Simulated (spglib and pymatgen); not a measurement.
# Tm2SiO5 in P2₁/c

Space group P2₁/c (No. 14); a = 9.0247 Å, b = 6.6634 Å, c = 6.6030 Å, α = 90.00°, β = 102.59°, γ = 90.00°

| atom | site | symmetry | x | y | z |
|---|---|---|---|---|---|
| Tm | 4e | 1 | 0.4684 | 0.1198 | 0.2692 |
| Tm | 4e | 1 | 0.1410 | 0.1408 | 0.4795 |
| Si | 4e | 1 | 0.7981 | 0.0952 | 0.0075 |
| O | 4e | 1 | 0.3908 | 0.3790 | 0.0713 |
| O | 4e | 1 | 0.8986 | 0.2941 | 0.0080 |
| O | 4e | 1 | 0.3855 | 0.8563 | 0.0197 |
| O | 4e | 1 | 0.2114 | 0.0627 | 0.1890 |
| O | 4e | 1 | 0.1402 | 0.4385 | 0.3051 |

**Question.** Expand the sites to the full conventional cell.

**Answer.** 32 atoms, in fractional coordinates:

```tsv
atom	x	y	z
Tm	0.4684	0.1198	0.2692
Tm	0.4684	0.3802	0.7692
Tm	0.5316	0.6198	0.2308
Tm	0.5316	0.8802	0.7308
Tm	0.1410	0.1408	0.4795
Tm	0.1410	0.3592	0.9795
Tm	0.8590	0.6408	0.0205
Tm	0.8590	0.8592	0.5205
Si	0.2019	0.5952	0.4925
Si	0.2019	0.9048	0.9925
Si	0.7981	0.0952	0.0075
Si	0.7981	0.4048	0.5075
O	0.3908	0.1210	0.5713
O	0.3908	0.3790	0.0713
O	0.6092	0.6210	0.9287
O	0.6092	0.8790	0.4287
O	0.1014	0.7059	0.9920
O	0.1014	0.7941	0.4920
O	0.8986	0.2059	0.5080
O	0.8986	0.2941	0.0080
O	0.3855	0.6437	0.5197
O	0.3855	0.8563	0.0197
O	0.6145	0.1437	0.9803
O	0.6145	0.3563	0.4803
O	0.2114	0.0627	0.1890
O	0.2114	0.4373	0.6890
O	0.7886	0.5627	0.3110
O	0.7886	0.9373	0.8110
O	0.1402	0.0615	0.8051
O	0.1402	0.4385	0.3051
O	0.8598	0.5615	0.6949
O	0.8598	0.9385	0.1949
```

Coordinates from mp-17704 of the Materials Project (computed, not measured). By spglib and pymatgen, symprec 0.01 Å.
